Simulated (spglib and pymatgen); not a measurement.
Film: KCeS2, R-3m, hexagonal axes (No. 166), a = b = 4.2358 Å, c = 21.9752 Å, α = β = 90.00°, γ = 120.00°.

Substrate: CaF2, Fm-3m (No. 225), a = b = c = 5.5160 Å, α = β = γ = 90.00°; face (111).

Task: Find a small coincidence cell for low-index faces of KCeS2 on CaF2 (111), and its misfit.

Result: One answer among several that fit: lattice matching after Zur and McGill, cells up to 250 Å², about 3 % in length and 1 % in angle, strain as put on the film; geometry alone, chemistry at the interface ignored.

```csv
film face,film meshes,substrate meshes,area (Å²),side 1 (Å),side 2 (Å),angle (°),strain 1 (%),strain 2 (%)
(001),13,16,210.8,15.60,15.60,60.0,+2.2,+2.2
(100),none,–,–,–,–,–,–,–
(110),none,–,–,–,–,–,–,–
(012),none,–,–,–,–,–,–,–
```

CaF2: The structure is the DFT-relaxed one (GGA, GGA+U or r2SCAN) of Materials Project entry mp-2741.

Structure: Materials Project mp-7329, relaxed with DFT. Analysis: spglib and pymatgen, 0.01 Å.
